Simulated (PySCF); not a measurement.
Gas-phase reaction: 2 Ag + Br2 → 2 AgBr

Energies from PySCF, thermal terms from the rigid-rotor harmonic-oscillator model, ideal gas at 1 bar. † marks an energy on the PBE0/def2-TZVP geometry and frequencies; other levels use their own. MP2 and CCSD(T) freeze the core. Open shells (unrestricted): Ag (multiplicity 2); the rest are closed-shell singlets. B3LYP is the form with VWN-RPA correlation. Ag: scalar-relativistic def2 core potential, no spin-orbit coupling. Br: all electrons, no relativistic terms. MP2 isn't extrapolated to the basis-set limit. CCSD(T) isn't extrapolated to the basis-set limit.

```
level               ΔH°(298 K), kJ
------------------  --------------
B3LYP/def2-TZVP†              -316
BLYP/def2-TZVP†               -303
CCSD(T)/def2-SVP†              ___
MP2/def2-SVP†                 -377
MP2/def2-TZVPP†                ___
PBE/def2-SVP                  -332
PBE/def2-TZVP†                -322
PBE0/def2-SVP†                 ___
LDA/def2-TZVP†                -362
ωB97X-V/def2-TZVP†             ___
```

### Question
Some entries are withheld; supply them.

### Answer

- CCSD(T)/def2-SVP†, ΔH°(298 K), kJ: -364
- MP2/def2-TZVPP†, ΔH°(298 K), kJ: -357
- PBE0/def2-SVP†, ΔH°(298 K), kJ: -346
- ωB97X-V/def2-TZVP†, ΔH°(298 K), kJ: -371
